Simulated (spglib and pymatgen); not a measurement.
**K$_{2}$PbO$_{3}$: one structure**

A powder of K₂PbO₃ is hexagonal.

Simulated powder pattern, Cu Kα, λ = 1.54184 Å (kinematic, ideal powder, no thermal factors, no anomalous dispersion; the 18 strongest lines at most, above 1 %, up to 2θ = 90°):

```
2θ (°)  I/Imax (%)
------  ----------
14.27           62
17.00           28
22.26           34
28.76           23
29.67           31
33.06          100
36.91          9.2
41.79           39
45.42          7.9
52.64           21
53.74           30
54.83           13
61.09           18
63.58           15
69.37          8.4
78.57          9.2
83.49          9.6
87.04           13
```

### Question
What lattice and cell parameters give these lines?

### Answer
Centring P, a = b = 6.0230 Å, c = 12.4171 Å, α = β = 90.00°, γ = 120.00°. Lines: 14.27° (0002), 17.00° (1 0 -1 0), 22.26° (1 0 -1 2), 28.76° (0004), 29.67° (1 1 -2 0), 33.06° (1 1 -2 2), 36.91° (1 1 -2 3), 41.79° (1 1 -2 4), 45.42° (2 0 -2 4), 52.64° (3 0 -3 0), 53.74° (1 1 -2 6), 54.83° (3 0 -3 2), 61.09° (3 0 -3 4), 63.58° (2 2 -4 2), 69.37° (2 2 -4 4), 78.57° (2 2 -4 6), 83.49° (3 0 -3 8), 87.04° (4 1 -5 2). The structure behind the pattern has space group P6₃/mcm (No. 193); the lines alone need not fix it.

Structure: Materials Project mp-561277, relaxed with DFT. Worked out with spglib and pymatgen to 0.01 Å.
